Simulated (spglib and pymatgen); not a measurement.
Space group C2/c (No. 15); a = 9.9677 Å, b = 9.2192 Å, c = 5.4519 Å, α = 90.00°, β = 110.86°, γ = 90.00°

```tsv
atom	site	symmetry	x	y	z
Li	4e	2	0.0000	0.2426	0.2500
In	4e	2	0.0000	0.1098	0.7500
Si	8f	1	0.3010	0.0845	0.2807
O	8f	1	0.3517	0.0172	0.0470
O	8f	1	0.1223	0.0834	0.1640
O	8f	1	0.3736	0.2416	0.3688
```

Problem. Expand the sites to the full conventional cell.

Solution. 40 atoms, in fractional coordinates:

```json
[
 {"atom": "Li", "x": "0.0000", "y": "0.2426", "z": "0.2500"},
 {"atom": "Li", "x": "0.0000", "y": "0.7574", "z": "0.7500"},
 {"atom": "Li", "x": "0.5000", "y": "0.2574", "z": "0.7500"},
 {"atom": "Li", "x": "0.5000", "y": "0.7426", "z": "0.2500"},
 {"atom": "In", "x": "0.0000", "y": "0.1098", "z": "0.7500"},
 {"atom": "In", "x": "0.0000", "y": "0.8902", "z": "0.2500"},
 {"atom": "In", "x": "0.5000", "y": "0.3902", "z": "0.2500"},
 {"atom": "In", "x": "0.5000", "y": "0.6098", "z": "0.7500"},
 {"atom": "Si", "x": "0.1990", "y": "0.4155", "z": "0.7193"},
 {"atom": "Si", "x": "0.1990", "y": "0.5845", "z": "0.2193"},
 {"atom": "Si", "x": "0.3010", "y": "0.0845", "z": "0.2807"},
 {"atom": "Si", "x": "0.3010", "y": "0.9155", "z": "0.7807"},
 {"atom": "Si", "x": "0.6990", "y": "0.0845", "z": "0.2193"},
 {"atom": "Si", "x": "0.6990", "y": "0.9155", "z": "0.7193"},
 {"atom": "Si", "x": "0.8010", "y": "0.4155", "z": "0.7807"},
 {"atom": "Si", "x": "0.8010", "y": "0.5845", "z": "0.2807"},
 {"atom": "O", "x": "0.1483", "y": "0.4828", "z": "0.9530"},
 {"atom": "O", "x": "0.1483", "y": "0.5172", "z": "0.4530"},
 {"atom": "O", "x": "0.3517", "y": "0.0172", "z": "0.0470"},
 {"atom": "O", "x": "0.3517", "y": "0.9828", "z": "0.5470"},
 {"atom": "O", "x": "0.6483", "y": "0.0172", "z": "0.4530"},
 {"atom": "O", "x": "0.6483", "y": "0.9828", "z": "0.9530"},
 {"atom": "O", "x": "0.8517", "y": "0.4828", "z": "0.5470"},
 {"atom": "O", "x": "0.8517", "y": "0.5172", "z": "0.0470"},
 {"atom": "O", "x": "0.1223", "y": "0.0833", "z": "0.1640"},
 {"atom": "O", "x": "0.1223", "y": "0.9167", "z": "0.6640"},
 {"atom": "O", "x": "0.3777", "y": "0.4167", "z": "0.8360"},
 {"atom": "O", "x": "0.3777", "y": "0.5833", "z": "0.3360"},
 {"atom": "O", "x": "0.6223", "y": "0.4167", "z": "0.6640"},
 {"atom": "O", "x": "0.6223", "y": "0.5833", "z": "0.1640"},
 {"atom": "O", "x": "0.8777", "y": "0.0833", "z": "0.3360"},
 {"atom": "O", "x": "0.8777", "y": "0.9167", "z": "0.8360"},
 {"atom": "O", "x": "0.1264", "y": "0.2584", "z": "0.6312"},
 {"atom": "O", "x": "0.1264", "y": "0.7416", "z": "0.1312"},
 {"atom": "O", "x": "0.3736", "y": "0.2416", "z": "0.3688"},
 {"atom": "O", "x": "0.3736", "y": "0.7584", "z": "0.8688"},
 {"atom": "O", "x": "0.6264", "y": "0.2416", "z": "0.1312"},
 {"atom": "O", "x": "0.6264", "y": "0.7584", "z": "0.6312"},
 {"atom": "O", "x": "0.8736", "y": "0.2584", "z": "0.8688"},
 {"atom": "O", "x": "0.8736", "y": "0.7416", "z": "0.3688"}
]
```

Structure: Materials Project mp-6240, relaxed with DFT. Worked out with spglib and pymatgen to 0.01 Å.
